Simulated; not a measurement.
**Ag2Br (built on the sites of a database entry of Ag2F): phonons and vibrational spectra**

Wanted: vibrations and spectra of Ag2Br (built on the sites of a database entry of Ag2F); the cell is already relaxed. After the zone centre comes a 3×3×1 q mesh on a 12×12×6 k mesh.

Program: an electronic-structure code. Level of theory: DFT RPBE, scalar-relativistic, plane waves, PAW. Results are calculated unless marked as measured.

The structure was built from a prototype and need not be the compound's stable phase.

## 1. Starting point

Symmetry: P-3m1, No. 164, trigonal system. Conventional cell: a = 3.669 Å, b = 3.669 Å, c = 6.160 Å, α = 90.00°, β = 90.00°, γ = 120.00°. Nearest to Ag lie 3 Ag at 2.90 Å and 3 Br at 2.97 Å. Br has 6 Ag at 2.97 Å nearest. Farther neighbours and most contacts between anions are not listed.

## 2. Zone-centre response

The cell comes from relaxations at this level that are not shown. The zone centre comes first: it holds the modes that light can see, as far as symmetry allows. No field response is asked, since the mesh shows no gap.

input.yaml

```yaml
crystal:
  lattice:
    - [3.6689637021, -3.3549e-06, 0.0]
    - [-1.8344789456, 3.177417449, 0.0]
    - [0.0, 0.0, 6.1603525706]
  atoms:
    - { symbol: Ag, position: [0.6666666667, 0.3333333333, 0.3388493192] }
    - { symbol: Ag, position: [0.3333333333, 0.6666666667, 0.6611506808] }
    - { symbol: Br, position: [0.0, 0.0, 0.0] }
kpoints:
  mp_grid: { grid: [12, 12, 6] }
hamiltonian:
  xc: rpbe
scf:
  occupations: { method: methfessel_paxton, width: 0.15 }
output:
  eigenvalues: true
phonons:
  method: dfpt
```

The run is started by

```console
$ dft run input.yaml --threads 8 --pin off --max-ram 14336MiB --backend cpu --events-out ev --progress --plain --runs-dir out
```

Numbers of over 12 decimals in the logs are rounded to 6 here.

The program printed:

```text
Engine: dft, aarch64-unknown-linux-gnu
Pseudopotentials: kind: paw
Pseudopotential: Ag, paw, valence charge 19, recommended cutoff 420 eV (normal), Ag.paw
Pseudopotential: Br, paw, valence charge 7, recommended cutoff 420 eV (normal), Br.paw
Functional definition: RPBE
  parameter kappa = 0.804
  parameter beta = 0.066725
  exchange = rpbe_x(kappa = kappa, mu = beta*pi^2/3)
  correlation = pbe_c(beta = beta)
Crystal: 3 atoms, lattice volume = 71.816 Å³
Basis set: ecut = 420 eV, 1377 PW (Γ), exchange–correlation on 50×50×90 points (8 copies of the dense FFT grid, shifted against one another)
Bands: 27, of which v1, the nominal top of the filled ones, is band 23 counted from 1 (22 counted from 0)
Symmetry: 12 space group operations
k-points: 242 of 864 (irreducible under 2 space group operations, time reversal used)
Non-local potential: Ag, projectors of the file, l = 0: 3, l = 1: 2, l = 2: 2, l = 3: 1
Non-local potential: Br, projectors of the file, l = 0: 2, l = 1: 2, l = 2: 2
PAW form: soft (Blöchl's): semilocal exchange-correlation on the pseudo side does not see the compensation charge
PAW frozen core: Ag, regenerated for the run's functional, and the local potential with it (the file was generated under x = pbe(κ = 0.804, μ = 0.219515), c = pbe(β = 0.066725))
PAW frozen core: Br, regenerated for the run's functional, and the local potential with it (the file was generated under x = pbe(κ = 0.804, μ = 0.219515), c = pbe(β = 0.066725))
PAW one-centre angular grid: Ag, 590 points (default); XC on 64 Gauss nodes
PAW one-centre angular grid: Br, 110 points (default); XC on 64 Gauss nodes
Initial density: superposition of atomic densities (neutral atoms: chi_scale 0, normalization atom), corrected by the library's trained network
Initial wavefunctions: pseudopotential atomic-orbital guess
Functional: x = rpbe, c = pbe(β = 0.066725)
SCF iter   1: F=—  HF=-17986.580000 eV  |F-HF|=—  |Δ(HF+E_count)|=         —  Δρ=4.38e-3  dr2=1.55e-2  ethr=1.77e-3  ⟨swp⟩=5.7  Hψ=24488  notcnv=0
preconditioner: auto → Kerker (q_TF=auto, 2.524 Å⁻¹)  [metal: Δε(μ)=0.094 eV  Ē_g=9.142 eV  σ=0.150 eV  W_gap=0.49  n_scr=22 (ndim 8)  ℏωp=23.6 eV  f_vac=0.008  D(μ)=0.64/eV (n_scr^D=2)]
SCF iter   2: F=—  HF=-17986.578967 eV  |F-HF|=—  |Δ(HF+E_count)|=   1.03e-3  S|Δr|=    0.00e0  Δρ=1.93e-3  dr2=4.35e-3  ethr=3.45e-5  ⟨swp⟩=2.1  Hψ=11692  notcnv=0
SCF iter   3: F=—  HF=-17986.578463 eV  |F-HF|=—  |Δ(HF+E_count)|=   5.04e-4  S|Δr|=    0.00e0  Δρ=8.46e-4  dr2=1.30e-3  ethr=9.66e-6  ⟨swp⟩=1.2  Hψ=6559  notcnv=0
SCF iter   4: F=—  HF=-17986.578243 eV  |F-HF|=—  |Δ(HF+E_count)|=   2.20e-4  S|Δr|=    0.00e0  Δρ=2.82e-4  dr2=1.70e-4  ethr=2.90e-6  ⟨swp⟩=2.4  Hψ=9814  notcnv=0
SCF iter   5: F=—  HF=-17986.578228 eV  |F-HF|=—  |Δ(HF+E_count)|=   1.54e-5  S|Δr|=    0.00e0  Δρ=1.21e-4  dr2=1.70e-5  ethr=3.77e-7  ⟨swp⟩=2.1  Hψ=9806  notcnv=0
SCF iter   6: F=—  HF=-17986.578232 eV  |F-HF|=—  |Δ(HF+E_count)|=   4.38e-6  S|Δr|=    0.00e0  Δρ=4.52e-5  dr2=1.96e-6  ethr=3.77e-8  ⟨swp⟩=2.0  Hψ=9958  notcnv=0
SCF iter   7: F=—  HF=-17986.578227 eV  |F-HF|=—  |Δ(HF+E_count)|=   5.00e-6  S|Δr|=    0.00e0  Δρ=1.44e-5  dr2=3.02e-7  ethr=4.35e-9  ⟨swp⟩=2.0  Hψ=10029  notcnv=0
SCF iter   8: F=—  HF=-17986.578227 eV  |F-HF|=—  |Δ(HF+E_count)|=   1.89e-7  S|Δr|=    0.00e0  Δρ=5.60e-6  dr2=3.64e-8  ethr=6.71e-10  ⟨swp⟩=2.0  Hψ=10033  notcnv=0
SCF iter   9: F=—  HF=-17986.578228 eV  |F-HF|=—  |Δ(HF+E_count)|=   2.19e-8  S|Δr|=    0.00e0  Δρ=1.54e-6  dr2=2.41e-9  ethr=8.09e-11  ⟨swp⟩=2.0  Hψ=9858  notcnv=0
SCF iter  10: F=—  HF=-17986.578228 eV  |F-HF|=—  |Δ(HF+E_count)|=   2.70e-9  S|Δr|=    0.00e0  Δρ=4.92e-7  dr2=1.91e-10  ethr=5.36e-12  ⟨swp⟩=2.0  Hψ=10053  notcnv=0
SCF iter  11: F=—  HF=-17986.578228 eV  |F-HF|=—  |Δ(HF+E_count)|=  1.06e-10  S|Δr|=    0.00e0  Δρ=1.69e-7  dr2=1.59e-11  ethr=1.00e-12  ⟨swp⟩=2.1  Hψ=9652  notcnv=0
SCF iter  12: F=-17986.578228 eV  HF=-17986.578228 eV  |F-HF|=7.28e-12  |Δ(HF+E_count)|=    0.00e0  S|Δr|=    0.00e0  Δρ=4.83e-8  dr2=1.90e-12  ethr=1.00e-12  ⟨swp⟩=6.5  Hψ=30572  notcnv=0
SCF 1 converged in 12 iterations: F = -17986.578228 eV  dr2 = 1.90e-12
  greatest PAW one-centre occupation: 1.000 electrons in one spin orbital (limit 2), on the Ag atom at site 1 (counted from 0), in its partial waves of l = 0
DFPT response loops at Γ: preconditioner auto → Kerker (q_TF=auto, 2.524 Å⁻¹) (partly filled bands, converged f_vac=0.009); β = 1.00, the filter's whole step (`scf.mixing.beta` (0.50) is not read by the response loops under this deck's `scf.mixing.preconditioner`; to damp them name `kerker` or `kerker_dos`, under which they read `scf.mixing.beta`, and type it under 1.00, their step now; both keys bind the ground state too); Broyden in place of MSR1
SCF converged after 12 iterations
Stability not checked: this state was not tested for a lower state beside it, because cold or Methfessel-Paxton smearing, or corrected tetrahedra, fill the levels in a way that the test cannot read (fill_not_monotonic; see scf.lower_state_search)
Free energy (F): -17986.578228 eV
Harris-Foulkes:  -17986.578228 eV  (|F-HF|=7.28e-12)
Internal energy: -17986.578975 eV  (E = F + TS)
E sigma→0 (E₀):  -17986.578415 eV
Entropy (-TS):   0.000748 eV (0.249 meV/atom)
Fermi energy:    9.524722 eV
--- Per-component energies (eV) ---
  E_band       = -719.906141
  E_kinetic    = 1186.373407
  E_local      = -6552.732006  (includes V_loc(G=0)·N_el)
  E_nonlocal   = 232.067054
  E_hartree    = 2910.786700
  E_xc         = -631.722398
  E_vxc        = -567.790449  (∫ρ·V_xc dr)
  E_paw        = -10075.906891  (= ΣΔE_a)
  E_vpaw       = -839.398134  (= ΣTr[D̂ρ^β])
  E_aug_tail   = 0.000650  (compensation charges beyond the density's cutoff)
  E_ewald      = -5055.164728
  E_core_change = -0.280762  (= ΣΔE_core)
  E_smearing   = 0.000748  (= −TS)
  E_closure    = -0.000000  (closes the sum)
  Σ components = -17986.578228   (vs F -17986.578228, Δ=0.00e0)
--- Band table (eV; the first three rows and the last of 242) ---
  k-point 0: bands = [... 19 lower, 6.2199, 6.3138, 8.5699, 8.5699, 14.2619, 14.5130, 18.4959, 18.4959]
  k-point 1: bands = [... 19 lower, 6.2907, 6.5940, 8.5195, 8.5195, 12.9571, 15.6189, 18.6297, 18.6297]
  k-point 2: bands = [... 19 lower, 6.4216, 7.4951, 8.4125, 8.4125, 11.5955, 16.4439, 18.5184, 18.9740]
  k-point 241: bands = [... 19 lower, 6.7633, 6.7889, 7.2809, 10.0335, 12.3953, 14.1927, 14.4550, 16.4176]
--- Phonons (Γ-DFPT): 4 representative perturbations + reference, on 242 of 864 k-points (Σ response iterations 12) ---
  k mesh reduced under 2 symmetry operations, with k and −k counted as one. Each operation leaves every solved perturbation unchanged. A smaller set is not used because it would not reduce the number of displacements times k-points to solve
  ASR residual: 5.101e-5 → 0.000e0 eV/Å²; symmetrization residual: 1.698e-4 eV/Å²
  ASR residual per site (eV/Å²): 5.10e-5 5.10e-5 2.78e-5
  Γ frequencies (cm⁻¹): 0.00 0.00 0.00 36.09 36.09 80.95 80.95 89.30 128.96
  non-analytic LO–TO correction: not included (Born effective charges unavailable; polar crystals: no LO–TO splitting at Γ)
```

It took 26 s on 8 threads of Arm Neoverse V2, shared host; peak memory 1.4 GiB.

Numbers from this step:

| Quantity | Value |
| --- | --- |
| volume per atom | 23.94 Å³ |
| gap on the k-mesh | 0 eV |
| sum-rule residual before enforcement | 5.10e-5 eV/Å² |
| point group | -3m |
| highest optical mode at the zone centre (no LO-TO term) | 129.0 cm⁻¹ |
| lowest optical zone-centre mode | 36.09 cm⁻¹ |

Patterns of degenerate modes are one choice out of their space. The modes at Γ (shares of kinetic energy by element, %):

| mode | frequency (cm⁻¹) | symmetry | Ag % | Br % |
| --- | --- | --- | --- | --- |
| 1 | 0.0 | acoustic | 73 | 27 |
| 2 | 0.0 | acoustic | 73 | 27 |
| 3 | 0.0 | acoustic | 73 | 27 |
| 4 | 36.1 | Eu | 27 | 73 |
| 5 | 36.1 | Eu | 27 | 73 |
| 6 | 81.0 | Eg | 100 | 0 |
| 7 | 81.0 | Eg | 100 | 0 |
| 8 | 89.3 | A2u | 27 | 73 |
| 9 | 129.0 | A1g | 100 | 0 |

Displacements in mode 5 (36.1 cm⁻¹), the largest set to 1:
```
Ag1 -0.37  0.00  0.00
Ag2 -0.37  0.00  0.00
Br3  1.00  0.01  0.00
```

Displacements in mode 7 (81.0 cm⁻¹), the largest set to 1:
```
Ag1  1.00 -0.10  0.00
Ag2 -1.00  0.10  0.00
Br3  0.00  0.00  0.00
```

Before it was imposed, the acoustic sum rule was missed by 5.1e-5 eV/Å². Small misses are needed for a sound result but don't prove that mesh and cutoff are converged. The lowest optical mode is real, 36.1 cm⁻¹.

## 3. The dispersion

The mesh has a single point along some directions, so zone-edge points there are not solved. Linear response on a 3×3×1 q mesh gives force constants as far as a supercell of that size would.

input.yaml: that of step 2 with these lines changed.

```diff
@@ -19 +19,9 @@
   method: dfpt
+  qmesh: [3, 3, 1]
+  temperatures: { t_max: 1000, t_step: 50 }
+  qpath:
+    path:
+      - [[0.0, 0.0, 0.0], [0.5, 0.0, 0.0], [0.33333333, 0.33333333, 0.0], [0.0, 0.0, 0.0], [0.0, 0.0, 0.5], [0.5, 0.0, 0.5], [0.33333333, 0.33333333, 0.5], [0.0, 0.0, 0.5]]
+      - [[0.5, 0.0, 0.5], [0.5, 0.0, 0.0]]
+      - [[0.33333333, 0.33333333, 0.5], [0.33333333, 0.33333333, 0.0]]
+    npoints: 10
```

The program printed:

```text
[...]
Crystal: 3 atoms, lattice volume = 71.816 Å³
Basis set: ecut = 420 eV, 1377 PW (Γ), exchange–correlation on 50×50×90 points (8 copies of the dense FFT grid, shifted against one another)
Bands: 27, of which v1, the nominal top of the filled ones, is band 23 counted from 1 (22 counted from 0)
[... 1 set-up line left out ...]
k-points: 100 of 864
[...]
SCF iter   1: F=—  HF=-17986.579991 eV  |F-HF|=—  |Δ(HF+E_count)|=         —  Δρ=4.38e-3  dr2=1.55e-2  ethr=1.77e-3  ⟨swp⟩=5.7  Hψ=10128  notcnv=0
[...]
SCF iter  12: F=-17986.578228 eV  HF=-17986.578228 eV  |F-HF|=0.00e0  |Δ(HF+E_count)|=  1.09e-11  S|Δr|=    0.00e0  Δρ=4.87e-8  dr2=1.90e-12  ethr=1.00e-12  ⟨swp⟩=6.5  Hψ=12646  notcnv=0
SCF 1 converged in 12 iterations: F = -17986.578228 eV  dr2 = 1.90e-12
[...]
phonons: the bands overlap, so this run is a metal and interpolates without the dipole-dipole term. If the crystal is really an insulator or semiconductor, its LO-TO splitting is missing
NSCF: frozen V_eff on 100 k-points
WARN: eigensolver did not converge (k=5): 1 band(s) unlocked after 20 sweeps at ethr=1.62e-12 eV (storage-precision floor; scheduled 1.00e-12 eV) (lowest unlocked band 26, counted from 0; max residual 1.10e-5 eV among the unlocked bands, 1.10e-5 eV over every band; other slots of this pass that fall short are told together in one closing line; warning suppressed until the next SCF loop or pass starts)
WARN: eigensolver did not converge in 7 slots of this pass, the one above among them; of largest residual over every band (k=11): 1 band(s) unlocked (lowest unlocked band 26, counted from 0; max residual 2.18e-5 eV among the unlocked bands, 2.18e-5 eV over every band); of lowest unlocked band (k=5): band 26
[...]
DFPT response loops at q = (0, 0, 0) (fractional): preconditioner auto → Kerker (q_TF=auto, 2.524 Å⁻¹) (partly filled bands, converged f_vac=0.009); β = 1.00, the filter's whole step (`scf.mixing.beta` (0.50) is not read by the response loops under this deck's `scf.mixing.preconditioner`; to damp them name `kerker` or `kerker_dos`, under which they read `scf.mixing.beta`, and type it under 1.00, their step now; both keys bind the ground state too); Broyden in place of MSR1
[...]
SCF converged after 12 iterations
[...]
Free energy (F): -17986.578228 eV
[...]
Internal energy: -17986.578975 eV  (E = F + TS)
E sigma→0 (E₀):  -17986.578415 eV
Entropy (-TS):   0.000748 eV (0.249 meV/atom)
Fermi energy:    9.524722 eV
[...]
--- Band table (eV; the first three rows and the last of 100) ---
  k-point 0: bands = [... 19 lower, 6.2199, 6.3138, 8.5699, 8.5699, 14.2619, 14.5130, 18.4959, 18.4959]
  k-point 1: bands = [... 19 lower, 6.2907, 6.5940, 8.5195, 8.5195, 12.9571, 15.6189, 18.6297, 18.6297]
  k-point 2: bands = [... 19 lower, 6.4216, 7.4951, 8.4125, 8.4125, 11.5955, 16.4439, 18.5184, 18.9740]
  k-point 99: bands = [... 19 lower, 6.7954, 6.7954, 7.2648, 10.7702, 10.7702, 14.0235, 16.1728, 16.1728]
--- Phonons (Γ-DFPT): 4 representative perturbations + reference (Σ response iterations 12) ---
  ASR residual: 5.043e-5 → 0.000e0 eV/Å²; symmetrization residual: 1.743e-5 eV/Å²
  ASR residual per site (eV/Å²): 5.04e-5 5.04e-5 1.57e-5
  Γ frequencies (cm⁻¹): 0.00 0.00 0.00 36.09 36.09 80.94 80.94 89.30 128.96
--- Phonons (arbitrary-q DFPT): 3 irreducible q on the 3×3×1 mesh ---
  q = [0.0000, 0.0000, 0.0000] (star 1, of the zone-centre solve; hermiticity 4.68e-6, symmetrization 2.34e-6): 0.00 0.00 0.00 36.09 36.09 80.94 80.94 89.30 128.96
  q = [0.0000, 0.3333, 0.0000] (star 6, 6 solved perturbations in 4392 linear systems a pass and spin channel, the states on 864 of 864 k-point pairs; hermiticity 5.78e-6, symmetrization 2.53e-6): -25.65 23.21 31.75 46.67 60.40 79.47 89.85 105.16 117.06
[...]
sum rule: each row above includes the acoustic sum rule's correction from the zone centre's row sums; it moved no ω² by more than (0.36 cm⁻¹)²
  mesh force constants: q→R imaginary residual 0.00e0; ASR residual 5.043e-5 → 0.000e0 eV/Å²; symmetrization residual 1.776e-15 eV/Å²
  interpolated dispersion: 93 rows × 9 modes
  density of states and harmonic sums: on the 21×21×10 q-mesh, interpolated from the force constants of a 3×3×1 supercell (no non-analytic term)
  largest difference from the sums on the solved wave vectors: F 1.12e-1 eV, S 1.44e-4 and C_V 3.15e-5 eV/K
  zero-point energy: 0.034256 eV/cell   skipped modes (ω ≤ 0): 361, of them read as no rigid motion or as one in doubt: 358 (8.562e-1 modes/cell left out, lowest -49.51 cm⁻¹)   left out of the sums: 9.52e-2 of the cell's modes: C_V's classical limit lies that fraction below 3 k_B per atom; for a crystal, a wire or a layer, F and S can be off by more, and a phonons.interpolated_qmesh denser along its periods is the remedy for the sampling
```

It took 2.8 min on 8 threads; peak memory 3.4 GiB.

This step gave:

* sum-rule residual before enforcement: 5.04e-5 eV/Å²
* lowest mode on the q mesh (acoustic modes at Γ apart): -41.48 cm⁻¹
* highest frequency at a solved wavevector (no LO-TO term at Γ): 129.0 cm⁻¹

Frequencies (cm⁻¹) solved at each irreducible wavevector; negative means imaginary. Frequencies by wavevector, by row:

```csv
q in reciprocal lattice units,star,mode 1,mode 2,mode 3,mode 4,mode 5,mode 6,mode 7,mode 8,mode 9
0 0 0,1,0,0,0,36.1,36.1,80.9,80.9,89.3,129
0 0.3333 0,6,-25.6,23.2,31.8,46.7,60.4,79.5,89.8,105.2,117.1
0.3333 0.3333 0,2,-41.5,18.7,18.7,25.3,78.5,92.2,92.2,111.5,111.5
```

Symmetry leaves 3 wavevectors to solve. The lowest mode among them, the acoustic zeros apart, lies at q = (0.333, 0.333, 0) and is imaginary, 41.5i cm⁻¹, so the energy falls along it.

## 4. Another isotope, element Ag, natural mass 107.868 amu

An isotope changes the mass and not the force constants, so no new electronic calculation is needed; the shifts show which modes move this element.

The same force constants with the mass of Ag changed from 107.868 to 108.905 u (phonopy, no LO-TO term). Both lists are sorted by frequency; levels can cross, so a row need not hold one and the same mode. Modes under 3 cm⁻¹ are left out. Isotope shifts, by row:

```
              q  rank  natural mass (cm⁻¹)  changed mass (cm⁻¹)
          0 0 0     4                36.09                36.04
          0 0 0     5                36.09                36.04
          0 0 0     6                80.94                80.56
          0 0 0     7                80.94                80.56
          0 0 0     8                 89.3                89.19
          0 0 0     9                  129                128.3
     0 0.3333 0     1               -25.65               -25.62
     0 0.3333 0     2                23.21                 23.1
     0 0.3333 0     3                31.75                31.61
     0 0.3333 0     4                46.67                46.46
     0 0.3333 0     5                 60.4                60.35
     0 0.3333 0     6                79.47                79.16
     0 0.3333 0     7                89.85                89.48
     0 0.3333 0     8                105.2                104.7
     0 0.3333 0     9                117.1                  117
0.3333 0.3333 0     1               -41.48               -41.44
0.3333 0.3333 0     2                18.73                18.64
0.3333 0.3333 0     3                18.73                18.64
0.3333 0.3333 0     4                25.32                25.22
0.3333 0.3333 0     5                78.51                78.14
0.3333 0.3333 0     6                92.17                91.74
0.3333 0.3333 0     7                92.17                91.74
0.3333 0.3333 0     8                111.5                111.5
0.3333 0.3333 0     9                111.5                111.5
```

A mode of this element alone would shift by -0.48 %. The highest zone-centre frequency without the field goes from 129.0 to 128.3 cm⁻¹ (-0.5 %). The product of the frequency ratios over all optical modes at Γ is 0.982; the product rule, (m/m′)^(3k/2) (M′/M)^(3/2) with k = 2 such atoms and M the mass of the cell, gives 0.982.

## 5. Isotope substitution, element Br, natural mass 79.904 amu

The same for Br, from 79.90 to 80.92 u.

A mode of this element alone would shift by -0.63 %. The highest zone-centre frequency without the field goes from 129.0 to 129.0 cm⁻¹ (+0.0 %). The product of the frequency ratios over all optical modes at Γ is 0.987; the product rule, (m/m′)^(3k/2) (M′/M)^(3/2) with k = 1 such atoms and M the mass of the cell, gives 0.986.

## 6. What came out

```
space group (within 0.01 Å)                             : P-3m1
volume per atom                                         : 23.9 Å³
electronic character                                    : no gap on this mesh
highest optical mode at the zone centre (no LO-TO term) : 129 cm⁻¹
lowest optical zone-centre mode                         : 36.1 cm⁻¹
lowest mode on the q mesh (acoustic modes at Γ apart)   : -41.5 cm⁻¹
imaginary modes on the 3×3×1 q mesh                     : yes
```

What this shows: Modes are clearly imaginary (beyond 10i cm⁻¹) at 2 of the 3 irreducible wavevectors, most at q = (0.333, 0.333, 0) (41.5i cm⁻¹), so this structure is not a minimum of the energy. The optical modes at Γ span 36 to 129 cm⁻¹. The highest mode in this list at Γ, 129.0 cm⁻¹, is mostly motion of Ag (100 % of the kinetic energy). The q mesh is too sparse to interpolate, so only the solved wavevectors are given. With no gap, or one that is small against the smearing, the frequencies hang on the k mesh and the smearing, most of all near Kohn anomalies. The phonon runs are without spin polarisation, although the cell has an odd electron count. A phonon run warned that its eigensolver left some bands unconverged in a pass. The starting cell was built on a prototype and not taken from a measurement, so the phase need not exist. These are harmonic frequencies at zero temperature: anharmonic shifts, linewidths and thermal expansion are left out.

[Logs are printed without paths, hosts, clocks, repeated set-up lines and the standing remarks that a program may print on its own settings, such as how far it seeks lower states.]

[Hosts, paths, dates, database ids (printed as entryN), source tags and the programs' standing remarks are cut or masked in the printed files.]
